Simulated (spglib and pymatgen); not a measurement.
**Ce(NiGe)₂ in I4/mmm**

Space group I4/mmm (No. 139); a = b = 4.1460 Å, c = 9.6829 Å, α = β = γ = 90.00°

```tsv
atom	site	symmetry	x	y	z
Ce	2a	4/mmm	0.0000	0.0000	0.0000
Ni	4d	-4m2	0.0000	0.5000	0.2500
Ge	4e	4mm	0.0000	0.0000	0.3670
```

Problem. What layers does a cut along (100) meet, and what is the surface unit cell?

Solution. Surface mesh 4.146 Å × 9.683 Å, angle 90.0°, area 40.14 Å². The stacking repeats (up to a lateral shift) every 2.073 Å. Layers (atoms within 0.1 Å grouped), per mesh:

```json
[
 {"layer": "1", "height (Å)": "0.00", "atoms": "Ce Ge2 Ni2", "gap to next (Å)": "2.07"}
]
```

The structure is the DFT-relaxed one (GGA, GGA+U or r2SCAN) of Materials Project entry mp-3325. Worked out with spglib and pymatgen to 0.01 Å.
